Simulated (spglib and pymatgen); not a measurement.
# Ti$_{2}$Zn in I4/mmm

Space group I4/mmm (No. 139); a = b = 3.021 Å, c = 10.584 Å, α = β = γ = 90.00°

| atom | site | symmetry | x | y | z |
|---|---|---|---|---|---|
| Ti | 4e | 4mm | 0.0000 | 0.0000 | 0.3363 |
| Zn | 2a | 4/mmm | 0.0000 | 0.0000 | 0.0000 |

### Question
Generate every atomic position in the conventional cell.

### Answer
6 atoms, in fractional coordinates:

```tsv
atom	x	y	z
Ti	0.0000	0.0000	0.3363
Ti	0.0000	0.0000	0.6637
Ti	0.5000	0.5000	0.1637
Ti	0.5000	0.5000	0.8363
Zn	0.0000	0.0000	0.0000
Zn	0.5000	0.5000	0.5000
```

Coordinates from mp-1014229 of the Materials Project (computed, not measured). By spglib and pymatgen, symprec 0.01 Å.
